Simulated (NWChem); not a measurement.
System: CH3F3Hf; SMILES [CH3][Hf]([F])([F])[F]

Program: NWChem. Medium grid unless said otherwise, to which SCAN and Minnesota functionals are sensitive. All runs use the structure optimised with PBE0/def2-SVP. Not confirmed as a minimum by frequencies. def2 effective core potentials on Hf; no spin-orbit coupling. Total energies of different functionals are on different scales.

```tsv
level	energy (Ha)	highest occupied level (eV)	orbital gap (eV)	dipole (D)
B3LYP/def2-SVP	-387.4766	-8.27	7.35	1.03
PBE/def2-SVP	-387.1414	-7.14	5.56	1.02
MN15-L/def2-SVP	-386.9144	-7.63	6.51	0.85
N12/def2-SVP	-387.4073	-7.09	5.50	1.15
LRC-wPBEh/def2-SVP	-387.1494	___	___	0.95
M05-2X/def2-SVP	-387.3350	-9.89	10.26	1.18
B97-2/def2-SVP	-387.4004	-8.29	7.47	1.04
Hartree-Fock/def2-SVP	-385.3921	-11.79	13.52	0.94
```

Complete the blanks.


- LRC-wPBEh/def2-SVP, highest occupied level (eV): -10.40
- LRC-wPBEh/def2-SVP, orbital gap (eV): 11.49
